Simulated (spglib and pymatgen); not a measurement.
# Ti$_{3}$H$_{2}$O$_{7}$ in C2/m

Space group C2/m (No. 12); a = 16.740 Å, b = 3.778 Å, c = 9.507 Å, α = γ = 90.00°, β = 100.28°

```json
[
 {"atom": "Ti", "site": "4i", "symmetry": "m", "x": "0.2311", "y": "0.0000", "z": "0.2113"},
 {"atom": "Ti", "site": "4i", "symmetry": "m", "x": "0.1771", "y": "0.0000", "z": "0.5070"},
 {"atom": "Ti", "site": "4i", "symmetry": "m", "x": "0.1271", "y": "0.0000", "z": "0.8397"},
 {"atom": "H", "site": "4i", "symmetry": "m", "x": "0.0282", "y": "0.0000", "z": "0.5948"},
 {"atom": "H", "site": "4i", "symmetry": "m", "x": "0.0370", "y": "0.0000", "z": "0.1942"},
 {"atom": "O", "site": "4i", "symmetry": "m", "x": "0.1746", "y": "0.0000", "z": "0.0369"},
 {"atom": "O", "site": "4i", "symmetry": "m", "x": "0.1393", "y": "0.0000", "z": "0.3204"},
 {"atom": "O", "site": "4i", "symmetry": "m", "x": "0.0868", "y": "0.0000", "z": "0.6059"},
 {"atom": "O", "site": "4i", "symmetry": "m", "x": "0.0217", "y": "0.0000", "z": "0.8448"},
 {"atom": "O", "site": "4i", "symmetry": "m", "x": "0.3451", "y": "0.0000", "z": "0.1755"},
 {"atom": "O", "site": "4i", "symmetry": "m", "x": "0.2925", "y": "0.0000", "z": "0.4601"},
 {"atom": "O", "site": "4i", "symmetry": "m", "x": "0.2386", "y": "0.0000", "z": "0.7476"}
]
```

Problem. Do the factor-group analysis of the Γ-point phonons.

Solution. Point group 2/m, 24 atoms in the primitive cell, 72 modes. Γ = 24Ag + 12Bg + 12Au + 24Bu. Acoustic: Au + 2Bu. IR active: 11Au + 22Bu. Raman active: 24Ag + 12Bg. Silent: none. (Labels as in phonopy's character tables, standard setting.)

Structure: Materials Project mp-1190804, relaxed with DFT. (spglib and pymatgen; tolerance 0.01 Å.)
